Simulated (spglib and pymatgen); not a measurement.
Nd(Mo₃S₄)₂: a form to analyse

A powder of Nd(Mo₃S₄)₂ is trigonal.

Simulated powder pattern, Cu Kα, λ = 1.54184 Å (kinematic, ideal powder, no thermal factors, no anomalous dispersion; the 18 strongest lines at most, above 1 %, up to 2θ = 90°):

```
2θ (°)  I/Imax (%)
------  ----------
13.56          100
19.07           70
19.37           55
23.22           21
23.72           26
30.42           20
30.81           72
33.71           61
40.88           55
41.79           78
43.63           61
44.06           33
46.17           94
50.78           20
52.75           20
60.18           30
63.29           20
71.31           22
```

Question: Index the lines and give the lattice centring and cell parameters.

Answer: Centring R, a = b = 9.1628 Å, c = 11.4909 Å, α = β = 90.00°, γ = 120.00°. Lines: 13.56° (1 0 -1 1), 19.07° (0 1 -1 2), 19.37° (1 1 -2 0), 23.22° (0003), 23.72° (0 2 -2 1), 30.42° (2 -1 -1 3)+(1 1 -2 3), 30.81° (2 1 -3 1)+(3 -1 -2 1), 33.71° (1 2 -3 2)+(3 -2 -1 2), 40.88° (0 1 -1 5), 41.79° (1 3 -4 1)+(4 -3 -1 1), 43.63° (3 -1 -2 4)+(2 1 -3 4), 44.06° (4 -1 -3 2)+(3 1 -4 2), 46.17° (2 2 -4 3)+(4 -2 -2 3), 50.78° (3 2 -5 1)+(5 -2 -3 1), 52.75° (2 3 -5 2)+(5 -3 -2 2), 60.18° (5 -2 -3 4)+(3 2 -5 4), 63.29° (2 2 -4 6)+(4 -2 -2 6), 71.31° (6 0 -6 0). The structure behind the pattern has space group R-3, hexagonal axes (No. 148); the lines alone need not fix it.

Coordinates from mp-1103989 of the Materials Project (computed, not measured). Analysis: spglib and pymatgen, 0.01 Å.
